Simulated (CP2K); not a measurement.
The C K edge of 4-borylpyridine was computed by TDDFT (CP2K XAS_TDP, aug-cc-pVDZ, TDA) at these levels: PBEh(45%), PBEh(45%) + GW2X and PBEh(60%). The first three lines of C2 (bonded to B and 2 C) with a strength over 0.0015, energy in eV and strength:

| run | first | second | third |
| --- | --- | --- | --- |
| 1 | 285.90 (0.028) | 288.50 (0.029) | 291.85 (0.003) |
| 2 | 280.23 (0.028) | 282.82 (0.030) | 286.17 (0.003) |
| 3 | 284.51 (0.043) | 287.48 (0.024) | 291.36 (0.006) |

Which run is which?

Run 1: PBEh(45%) + GW2X (45 % exact exchange). Run 2: PBEh(45%) (45 % exact exchange). Run 3: PBEh(60%) (60 % exact exchange). Self-interaction lifts the core level, so the uncorrected lines rise with the share of exact exchange. The GW2X run keeps the spacings of its parent: 2.60 eV between the first two lines in run 1, 2.59 eV in run 2. Its shift is +5.67 eV, since the Kohn–Sham level at this share of exchange lies that far above the quasiparticle level.

Wall times in the study that this comes from, which may hold more runs than are used here (CP2K, core-level spectrum, C5H6BN, 13 atoms, basis aug-cc-pVDZ), all on 2 threads of Arm Neoverse V1, shared host:

| level | runs | wall time |
| --- | --- | --- |
| PBEh(45%), all-electron | 2 | 47 s to 2 min each |
| PBEh(60%), all-electron | 1 | 2.2 min |

[Hosts, paths, dates, database ids (printed as entryN), source tags and the programs' standing remarks are cut or masked in the printed files.]
